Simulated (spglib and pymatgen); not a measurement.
```cif
data_Tl6Tm10
_chemical_formula_sum 'Tm10 Tl6'
_space_group_name_H-M_alt 'P63/mcm'
_space_group_IT_number 193
_space_group_name_Hall '-P 6c 2'
_cell_length_a 8.82798
_cell_length_b 8.82798
_cell_length_c 6.52183
_cell_angle_alpha 90.000
_cell_angle_beta 90.000
_cell_angle_gamma 120.000
loop_
_atom_site_label
_atom_site_type_symbol
_atom_site_symmetry_multiplicity
_atom_site_Wyckoff_symbol
_atom_site_fract_x
_atom_site_fract_y
_atom_site_fract_z
_atom_site_occupancy
Tm1 Tm 4 d 0.33333 0.66667 0.00000 1
Tm2 Tm 6 g 0.23591 0.23591 0.25000 1
Tl1 Tl 6 g 0.59852 0.59852 0.25000 1
```

Problem. Describe the stacking of atomic layers parallel to (110) and the surface mesh of an ideal cut.

Solution. Surface mesh 6.522 Å × 15.291 Å, angle 90.0°, area 99.72 Å². The stacking repeats (up to a lateral shift) every 4.414 Å. Layers (atoms within 0.1 Å grouped), per mesh:

```csv
layer,height (Å),atoms,gap to next (Å)
1,0.00,Tl,0.17
2,0.17,Tm2,0.73
3,0.90,Tl2,0.31
4,1.21,Tm,0.25
5,1.46,Tm,0.31
6,1.77,Tl2,0.73
7,2.50,Tm2,0.17
8,2.67,Tl,0.87
9,3.54,Tm4,0.87
```

The structure is the DFT-relaxed one (GGA, GGA+U or r2SCAN) of Materials Project entry mp-1190038. Analysis: spglib and pymatgen, 0.01 Å.
